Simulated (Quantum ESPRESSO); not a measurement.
Quantum ESPRESSO is run on TiN (Fm-3m, 2 atoms in the cell), and the run fails. The aim is a self-consistent single point with DFT, PBE, plane waves, SSSP 1.1.2 precision (PBE) pseudopotentials.

Cell that was meant: a = 2.9990 Å, b = 2.9990 Å, c = 2.9990 Å, α = 60.00°, β = 60.00°, γ = 60.00°.

Part of the input:

```fortran
/
&system
 ibrav = 0
 nat = 3
 ntyp = 2
 ecutwfc = 75
 ecutrho = 600
```

Output (repeated stretches shortened):

```
     This program is part of the open-source Quantum ESPRESSO suite
     for quantum simulation of materials; please cite

 %%%%%%%%%%%%%%%%%%%%%%%%%%%%%%%%%%%%%%%%%%%%%%%%%%%%%%%%%%%%%%%%%%%%%%%%%%%%%%
     Error in routine read_cards (3):
     wrong number of columns in ATOMIC_POSITIONS
 %%%%%%%%%%%%%%%%%%%%%%%%%%%%%%%%%%%%%%%%%%%%%%%%%%%%%%%%%%%%%%%%%%%%%%%%%%%%%%

     stopping ...
```

Q: From the messages shown, name the fault and mend the input.

A: The fault is an atom count that does not match the list of atoms; here the program stops on it instead of giving results. To fix it, make the count match the list. The program stopped before any SCF iteration.

An input that runs soundly differs in these lines (not the only fix; some lines may just follow from the change or write a value another way):
```diff
- nat = 3
+ nat = 2
```

With that input, the run converged in 14 iterations: free energy E − TS -1908.2820 eV; Fermi level (on the code's own zero) 17.20 eV; pressure 0.47 GPa (DFT, PBE, plane waves, SSSP 1.1.2 precision (PBE) pseudopotentials).

On the sound input: the starting cell comes from a database of computed structures (which also holds hypothetical and non-ambient phases and stackings), without a prior relaxation at this level. Spin polarisation is off; with an odd number of electrons in the cell that forces a metal, and a magnetic state may lie lower.
